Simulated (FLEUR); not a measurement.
# Collinear magnetic orders of Co2Pd with FLEUR, part 2 of 3

A self-consistent run ends on one state, which hangs on the start. Several orders of Co2Pd are started in FLEUR and their energies compared.

FLEUR MaX-R8.1; Wu-Cohen GGA; all-electron FLAPW, Dirac cores, scalar-relativistic bands.

So far, largest spin moment in the muffin-tin sphere (μB): step 2 (start 1: ferro ++) 1.83; step 3 (antiferromagnetic, start moments [2.0, -2.0, 0.0] μB) 1.48.

**4. Start 3: antiferro q=(0,1/2,1/2) +--+**

Another pattern of signs weighs the neighbour shells otherwise.

The cell is doubled to 6 atoms to hold this order. Its mesh is not equivalent to the first one. The k list default-1 (kpts.xml, not shown) is a Γ-centred 12×6×4 mesh.

inp.xml

```
<?xml version="1.0" encoding="UTF-8" standalone="no"?>
<fleurInput fleurInputVersion="0.39">
   <comment>
      Co2Pd
   </comment>
   <calculationSetup>
      <cutoffs Kmax="3.66" Gmax="11.0" GmaxXC="11.0" numbands="0"/>
      <scfLoop itmax="90" minDistance="0.00002" maxIterBroyd="15" imix="Anderson" alpha="0.05" precondParam="0.0" spinf="2.0" sdNocoIR="T"/>
      <coreElectrons ctail="T" frcor="F" kcrel="0" coretail_lmax="0"/>
      <xcFunctional name="wc" relativisticCorrections="F"/>
      <magnetism jspins="2"/>
      <soc l_soc="F" theta="0.0" phi="0.0" spav="F"/>
      <expertModes spex="0" secvar="F"/>
      <geometryOptimization l_f="F" forcealpha="1.0" forcemix="BFGS" epsdisp="0.00001" epsforce="0.00001"/>
      <ldaU l_linMix="F" mixParam="0.05" spinf="1.0"/>
   </calculationSetup>
   <cell>
      <bzIntegration valenceElectrons="100.0" mode="hist" fermiSmearingEnergy="0.00183747">
         <kPointListSelection listName="default-1"/>
         <xi:include xmlns:xi="http://www.w3.org/2001/XInclude" href="kpts.xml"> </xi:include>
      </bzIntegration>
      <xi:include xmlns:xi="http://www.w3.org/2001/XInclude" href="sym.xml"> </xi:include>
      <bulkLattice scale="1.0">
         <bravaisMatrix>
            <row-1>    4.9849662285392107     0.0000000000566918     0.0000000000000000</row-1>
            <row-2>   -4.9849662286525946     8.6342147820594857    -0.0000000000188973</row-2>
            <row-3>   -2.4924831143451942     4.3171073910391913    11.9418294471342623</row-3>
         </bravaisMatrix>
      </bulkLattice>
   </cell>
   <atomSpecies>
      <species name="Cobalt (Co2.000" element="Co" atomicNumber="27">
         <mtSphere radius="2.24" gridPoints="741" logIncrement="0.016"/>
         <atomicCutoffs lmax="8" lnonsphr="6"/>
         <electronConfig flipSpins="F">
            <coreConfig>(1s1/2) (2s1/2) (2p1/2) (2p3/2)</coreConfig>
            <valenceConfig>(3s1/2) (3p1/2) (3p3/2) (4s1/2) (3d3/2) (3d5/2)</valenceConfig>
            <stateOccupation state="(3d3/2)" spinUp="1.5" spinDown="1.3"/>
            <stateOccupation state="(3d5/2)" spinUp="3.0" spinDown="1.2"/>
         </electronConfig>
         <energyParameters s="4" p="4" d="3" f="4"/>
         <lo type="SCLO" l="0" n="3" eDeriv="0"/>
         <lo type="SCLO" l="1" n="3" eDeriv="0"/>
      </species>
      <species name="Cobalt (Co-2.000" element="Co" atomicNumber="27">
         <mtSphere radius="2.24" gridPoints="741" logIncrement="0.016"/>
         <atomicCutoffs lmax="8" lnonsphr="6"/>
         <electronConfig flipSpins="F">
            <coreConfig>(1s1/2) (2s1/2) (2p1/2) (2p3/2)</coreConfig>
            <valenceConfig>(3s1/2) (3p1/2) (3p3/2) (4s1/2) (3d3/2) (3d5/2)</valenceConfig>
            <stateOccupation state="(3d3/2)" spinUp="1.3" spinDown="1.5"/>
            <stateOccupation state="(3d5/2)" spinUp="1.2" spinDown="3.0"/>
         </electronConfig>
         <energyParameters s="4" p="4" d="3" f="4"/>
         <lo type="SCLO" l="0" n="3" eDeriv="0"/>
         <lo type="SCLO" l="1" n="3" eDeriv="0"/>
      </species>
      <species name="Palladium (Pd)" element="Pd" atomicNumber="46">
         <mtSphere radius="2.43" gridPoints="803" logIncrement="0.016"/>
         <atomicCutoffs lmax="10" lnonsphr="8"/>
         <electronConfig flipSpins="F">
            <coreConfig>(1s1/2) (2s1/2) (2p1/2) (2p3/2) (3s1/2) (3p1/2) (3p3/2) (4s1/2) (3d3/2) (3d5/2)</coreConfig>
            <valenceConfig>(4p1/2) (4p3/2) (5s1/2) (4d3/2) (4d5/2)</valenceConfig>
            <stateOccupation state="(5s1/2)" spinUp="0.500000" spinDown="0.500000"/>
            <stateOccupation state="(4d3/2)" spinUp="1.800000" spinDown="1.800000"/>
            <stateOccupation state="(4d5/2)" spinUp="2.700000" spinDown="2.700000"/>
         </electronConfig>
         <energyParameters s="5" p="5" d="4" f="4"/>
         <lo type="SCLO" l="1" n="4" eDeriv="0"/>
      </species>
   </atomSpecies>
   <atomGroups>
      <atomGroup species="Cobalt (Co2.000">
         <relPos label="                   1">1.000/3.000 -.2417776650 -.3497780000</relPos>
         <relPos label="                   4">-1.000/3.000 .2417776650 .3497780000</relPos>
         <force calculate="T" relaxXYZ="TTT"/>
      </atomGroup>
      <atomGroup species="Cobalt (Co-2.000">
         <relPos label="                   2">1.000/3.000 .2582223350 -.3497780000</relPos>
         <relPos label="                   3">-1.000/3.000 -.2582223350 .3497780000</relPos>
         <force calculate="T" relaxXYZ="TTT"/>
      </atomGroup>
      <atomGroup species="Palladium (Pd)">
         <relPos label="                   5">.0000000000 -1.000/4.000 .0000000000</relPos>
         <relPos label="                   6">.0000000000 1.000/4.000 .0000000000</relPos>
         <force calculate="T" relaxXYZ="TTT"/>
      </atomGroup>
   </atomGroups>
   <output dos="F" band="F" slice="F">
      <bandDOS minEnergy="-.5*Htr" maxEnergy="0.5*Htr" sigma="0.015" storeEVData="T"/>
      <plotting iplot="0" polar="F">
         <plot TwoD="T" vec1="  1.0  0.0  0.0" vec2="  0.0  1.0  0.0" vec3="  0.0  0.0  1.0" zero="  0.0  0.0  0.0" file="plot"/>
      </plotting>
      <moessbauerParams electricFieldGradient="F" isomerShift="F" coreHyperfine="F" valenceHyperfine="F"/>
   </output>
</fleurInput>
```

crystal.txt

```
Co2Pd
&input film=F cartesian=F /
2.63793052530  0.00000000003  0.00000000000
-2.63793052536  4.56902969677  -0.00000000001
-1.31896526269  2.28451484839  6.31934400000
1.8897261246
1.0 1.0 1.0

6
27 0.33333333500  0.00822233500  0.65022200000 : 2.000
27 0.33333333500  0.50822233500  0.65022200000 : -2.000
27 0.66666666500  0.99177766500  0.34977800000 : -2.000
27 0.66666666500  0.49177766500  0.34977800000 : 2.000
46 0.00000000000  0.00000000000  0.00000000000
46 0.00000000000  0.50000000000  0.00000000000

&kpt div1=12 div2=6 div3=4 gamma=T /
```

Launch:

```bash
$ OMP_NUM_THREADS=1 inpgen -f crystal.txt > inpgen.log  # inp.xml is then edited as shown
$ OMP_NUM_THREADS=1 mpirun -n 4 fleur_MPI > fleur.log
```

Log:

```text
[banner, memory and clock lines left out]
Welcome to FLEUR        (www.flapw.de)
      MaX-Release 8.1          (www.max-centre.eu)

 ========== k-point set info ==========
 Selected k-point list: default-1
 k-point list type: mesh
 12 x 6 x 4
 Number of k points: 148

 [... set-up left out ...]
 Iteration:     1   Distance:      67.00605396 me/bohr^3
 Iteration:     2   Distance:      25.74077499 me/bohr^3
 Iteration:     3   Distance:      16.11154648 me/bohr^3
 Iteration:     4   Distance:      22.22342354 me/bohr^3
 Iteration:     5   Distance:      18.20643918 me/bohr^3
[...]
<sumOfEigenvalues value="    -9236.1219379211">
               <coreElectrons value="-9164.1823984608"/>
               <valenceElectrons value="-71.9395394603"/>
            </sumOfEigenvalues>
         [... left out ...]
            <freeEnergy value="-15665.0166241356"/>
            <extrapolationTo0K value="-15665.0146873130"/>
         </totalEnergy>
         <densityConvergence units="me/bohr^3">
            <chargeDensity spin="1" distance="0.0035953056"/>
            <chargeDensity spin="2" distance="0.0034586182"/>
            <overallChargeDensity distance="0.0022731775"/>
            <spinDensity distance="0.0066790111"/>
         </densityConvergence>
      </iteration>
```

The job ended after 7.1 min (4 MPI ranks of Arm Neoverse V2, shared host; peak memory 0.71 GiB).

The run was cut off at its time limit.

After 30 cycles the density distance stands at 0.0067 me/bohr³, above the threshold of 2e-05.

**5. Start 4: antiferro q=(0,1/2,0) +--+**

An opposed order shows whether neighbours prefer unlike signs.

This order needs a doubled cell of 6 atoms. The mesh is halved along the doubled vector, so that both cells sample the same points.

inp.xml, as its differences from that of step 4:

```diff
@@ -25,4 +25,4 @@
             <row-1>    4.9849662285392107     0.0000000000566918     0.0000000000000000</row-1>
-            <row-2>   -4.9849662286525946     8.6342147820594857    -0.0000000000188973</row-2>
-            <row-3>   -2.4924831143451942     4.3171073910391913    11.9418294471342623</row-3>
+            <row-2>   -4.9849662286525946     8.6342147820594857     0.0000000000000000</row-2>
+            <row-3>    0.0000000000000000     0.0000000000000000    11.9418294471342623</row-3>
          </bravaisMatrix>
@@ -73,4 +73,4 @@
       <atomGroup species="Cobalt (Co2.000">
-         <relPos label="                   1">1.000/3.000 -.2417776650 -.3497780000</relPos>
-         <relPos label="                   4">-1.000/3.000 .2417776650 .3497780000</relPos>
+         <relPos label="                   1">1.000/3.000 1.000/3.000 -.3497780000</relPos>
+         <relPos label="                   4">-1.000/3.000 -1.000/3.000 .3497780000</relPos>
          <force calculate="T" relaxXYZ="TTT"/>
@@ -78,4 +78,4 @@
       <atomGroup species="Cobalt (Co-2.000">
-         <relPos label="                   2">1.000/3.000 .2582223350 -.3497780000</relPos>
-         <relPos label="                   3">-1.000/3.000 -.2582223350 .3497780000</relPos>
+         <relPos label="                   2">1.000/3.000 -1.000/6.000 -.3497780000</relPos>
+         <relPos label="                   3">-1.000/3.000 1.000/6.000 .3497780000</relPos>
          <force calculate="T" relaxXYZ="TTT"/>
@@ -83,4 +83,7 @@
       <atomGroup species="Palladium (Pd)">
-         <relPos label="                   5">.0000000000 -1.000/4.000 .0000000000</relPos>
-         <relPos label="                   6">.0000000000 1.000/4.000 .0000000000</relPos>
+         <relPos label="                   5">.0000000000 .0000000000 .0000000000</relPos>
+         <force calculate="T" relaxXYZ="TTT"/>
+      </atomGroup>
+      <atomGroup species="Palladium (Pd)">
+         <relPos label="                   6">.0000000000 1.000/2.000 .0000000000</relPos>
          <force calculate="T" relaxXYZ="TTT"/>
```

crystal.txt

```
Co2Pd
&input film=F cartesian=F /
2.63793052530  0.00000000003  0.00000000000
-2.63793052536  4.56902969677  0.00000000000
0.00000000000  0.00000000000  6.31934400000
1.8897261246
1.0 1.0 1.0

6
27 0.33333333500  0.33333333500  0.65022200000 : 2.000
27 0.33333333500  0.83333333500  0.65022200000 : -2.000
27 0.66666666500  0.16666666500  0.34977800000 : -2.000
27 0.66666666500  0.66666666500  0.34977800000 : 2.000
46 0.00000000000  0.00000000000  0.00000000000
46 0.00000000000  0.50000000000  0.00000000000

&kpt div1=12 div2=6 div3=4 gamma=T /
```

Log:

```text
[banner, memory and clock lines left out]
Welcome to FLEUR        (www.flapw.de)
      MaX-Release 8.1          (www.max-centre.eu)

 ========== k-point set info ==========
 Selected k-point list: default-1
 k-point list type: mesh
 12 x 6 x 4
 Number of k points: 148

 [... set-up left out ...]
 Iteration:     1   Distance:      67.29319469 me/bohr^3
 Iteration:     2   Distance:      25.69074697 me/bohr^3
 Iteration:     3   Distance:      15.92634318 me/bohr^3
 Iteration:     4   Distance:      22.61492537 me/bohr^3
 Iteration:     5   Distance:      18.56201248 me/bohr^3
[...]
<sumOfEigenvalues value="    -9236.0620812223">
               <coreElectrons value="-9164.1593547144"/>
               <valenceElectrons value="-71.9027265079"/>
            </sumOfEigenvalues>
         [... left out ...]
            <freeEnergy value="-15665.0154540994"/>
            <extrapolationTo0K value="-15665.0133862379"/>
         </totalEnergy>
         <densityConvergence units="me/bohr^3">
            <chargeDensity spin="1" distance="0.0004456741"/>
            <chargeDensity spin="2" distance="0.0004464108"/>
            <overallChargeDensity distance="0.0005176351"/>
            <spinDensity distance="0.0007265465"/>
         </densityConvergence>
      </iteration>
```

It took 8.1 min on 4 MPI ranks; peak memory 0.7 GiB.

The run was cut off at its time limit.

After 36 cycles the density distance stands at 7.3e-4 me/bohr³, still falling.

**6. Order 5, typed as no spin polarisation**

A spinless run gives the zero against which the gain from the moments is read.

The k list default-1 (kpts.xml, not shown) is a Γ-centred 12×12×4 mesh.

inp.xml

```
<?xml version="1.0" encoding="UTF-8" standalone="no"?>
<fleurInput fleurInputVersion="0.39">
   <comment>
      Co2Pd
   </comment>
   <calculationSetup>
      <cutoffs Kmax="3.66" Gmax="11.0" GmaxXC="11.0" numbands="0"/>
      <scfLoop itmax="90" minDistance="0.00002" maxIterBroyd="15" imix="Anderson" alpha="0.05" precondParam="0.0" spinf="2.0" sdNocoIR="T"/>
      <coreElectrons ctail="T" frcor="F" kcrel="0" coretail_lmax="0"/>
      <xcFunctional name="wc" relativisticCorrections="F"/>
      <magnetism jspins="1"/>
      <soc l_soc="F" theta="0.0" phi="0.0" spav="F"/>
      <expertModes spex="0" secvar="F"/>
      <geometryOptimization l_f="F" forcealpha="1.0" forcemix="BFGS" epsdisp="0.00001" epsforce="0.00001"/>
      <ldaU l_linMix="F" mixParam="0.05" spinf="1.0"/>
   </calculationSetup>
   <cell>
      <bzIntegration valenceElectrons="50.0" mode="hist" fermiSmearingEnergy="0.00183747">
         <kPointListSelection listName="default-1"/>
         <xi:include xmlns:xi="http://www.w3.org/2001/XInclude" href="kpts.xml"> </xi:include>
      </bzIntegration>
      <xi:include xmlns:xi="http://www.w3.org/2001/XInclude" href="sym.xml"> </xi:include>
      <bulkLattice scale="1.0">
         <bravaisMatrix>
            <row-1>    4.9849662286148000     0.0000000000377945     0.0000000000000000</row-1>
            <row-2>   -2.4924831143262973     4.3171073909824997     0.0000000000000000</row-2>
            <row-3>    0.0000000000000000     0.0000000000000000    11.9418294471342623</row-3>
         </bravaisMatrix>
      </bulkLattice>
   </cell>
   <atomSpecies>
      <species name="Cobalt (Co)" element="Co" atomicNumber="27">
         <mtSphere radius="2.24" gridPoints="741" logIncrement="0.016"/>
         <atomicCutoffs lmax="8" lnonsphr="6"/>
         <electronConfig flipSpins="F">
            <coreConfig>(1s1/2) (2s1/2) (2p1/2) (2p3/2)</coreConfig>
            <valenceConfig>(3s1/2) (3p1/2) (3p3/2) (4s1/2) (3d3/2) (3d5/2)</valenceConfig>
            <stateOccupation state="(3d3/2)" spinUp="1.400000" spinDown="1.400000"/>
            <stateOccupation state="(3d5/2)" spinUp="2.100000" spinDown="2.100000"/>
         </electronConfig>
         <energyParameters s="4" p="4" d="3" f="4"/>
         <lo type="SCLO" l="0" n="3" eDeriv="0"/>
         <lo type="SCLO" l="1" n="3" eDeriv="0"/>
      </species>
      <species name="Palladium (Pd)" element="Pd" atomicNumber="46">
         <mtSphere radius="2.43" gridPoints="803" logIncrement="0.016"/>
         <atomicCutoffs lmax="10" lnonsphr="8"/>
         <electronConfig flipSpins="F">
            <coreConfig>(1s1/2) (2s1/2) (2p1/2) (2p3/2) (3s1/2) (3p1/2) (3p3/2) (4s1/2) (3d3/2) (3d5/2)</coreConfig>
            <valenceConfig>(4p1/2) (4p3/2) (5s1/2) (4d3/2) (4d5/2)</valenceConfig>
            <stateOccupation state="(5s1/2)" spinUp="0.500000" spinDown="0.500000"/>
            <stateOccupation state="(4d3/2)" spinUp="1.800000" spinDown="1.800000"/>
            <stateOccupation state="(4d5/2)" spinUp="2.700000" spinDown="2.700000"/>
         </electronConfig>
         <energyParameters s="5" p="5" d="4" f="4"/>
         <lo type="SCLO" l="1" n="4" eDeriv="0"/>
      </species>
   </atomSpecies>
   <atomGroups>
      <atomGroup species="Cobalt (Co)">
         <relPos label="                   1">1.000/3.000 -1.000/3.000 -.3497780000</relPos>
         <relPos label="                   2">-1.000/3.000 1.000/3.000 .3497780000</relPos>
         <force calculate="T" relaxXYZ="TTT"/>
      </atomGroup>
      <atomGroup species="Palladium (Pd)">
         <relPos label="                   3">.0000000000 .0000000000 .0000000000</relPos>
         <force calculate="T" relaxXYZ="TTT"/>
      </atomGroup>
   </atomGroups>
   <output dos="F" band="F" slice="F">
      <bandDOS minEnergy="-.5*Htr" maxEnergy="0.5*Htr" sigma="0.015" storeEVData="T"/>
      <plotting iplot="0" polar="F">
         <plot TwoD="T" vec1="  1.0  0.0  0.0" vec2="  0.0  1.0  0.0" vec3="  0.0  0.0  1.0" zero="  0.0  0.0  0.0" file="plot"/>
      </plotting>
      <moessbauerParams electricFieldGradient="F" isomerShift="F" coreHyperfine="F" valenceHyperfine="F"/>
   </output>
</fleurInput>
```

crystal.txt

```
Co2Pd
&input film=F cartesian=F /
2.63793052534  0.00000000002  0.00000000000
-1.31896526268  2.28451484836  0.00000000000
0.00000000000  0.00000000000  6.31934400000
1.8897261246
1.0 1.0 1.0

3
27 0.33333333333  0.66666666667  0.65022200000
27 0.66666666667  0.33333333333  0.34977800000
46 0.00000000000  0.00000000000  0.00000000000

&kpt div1=12 div2=12 div3=4 gamma=T /
```

Log:

```text
[banner, memory and clock lines left out]
Welcome to FLEUR        (www.flapw.de)
      MaX-Release 8.1          (www.max-centre.eu)

 ========== k-point set info ==========
 Selected k-point list: default-1
 k-point list type: mesh
 0 x 0 x 0
 Number of k points: 72

 [... set-up left out ...]
 Iteration:     1   Distance:      73.57356646 me/bohr^3
 Iteration:     2   Distance:      29.29928112 me/bohr^3
 Iteration:     3   Distance:      18.87635649 me/bohr^3
 Iteration:     4   Distance:      11.65796055 me/bohr^3
 Iteration:     5   Distance:      10.68351754 me/bohr^3
[...]
<FermiEnergy value="0.3418463439" units="Htr"/>
         [... left out ...]
         <totalEnergy value="    -7832.5007099502" units="Htr">
            <sumOfEigenvalues value="    -4618.2576877734">
               <coreElectrons value="-4582.2960994389"/>
               <valenceElectrons value="-35.9615883344"/>
            </sumOfEigenvalues>
         [... left out ...]
            <freeEnergy value="-7832.5035191492"/>
            <extrapolationTo0K value="-7832.5021145497"/>
         </totalEnergy>
         <densityConvergence units="me/bohr^3">
            <chargeDensity spin="1" distance="0.0000024722"/>
         </densityConvergence>
      </iteration>
```

Wall time 19 s (4 MPI ranks); peak memory 0.22 GiB.

This step gave:

```yaml
free_energy: -213133.2785 eV
program_s_band_gap_on_this_mesh_in_a_metal_only_a_level_spacing: 0.008062 eV
final_state: non-magnetic (no spin polarisation)
```

It lies 334 meV a seeded atom over the first start.

[end of part 2 of 3]

[Logs and program files are shortened in this print: banners, set-up blocks, solver, clock and traceback lines can be left out without a mark of their own.]

[Logs are printed without paths, hosts, clocks, repeated set-up lines and the standing remarks that a program may print on its own settings, such as how far it seeks lower states.]

[Hosts, paths, dates, database ids (printed as entryN), source tags and the programs' standing remarks are cut or masked in the printed files.]

[Where a cell is said to come from a database of computed structures, the database is the Materials Project.]
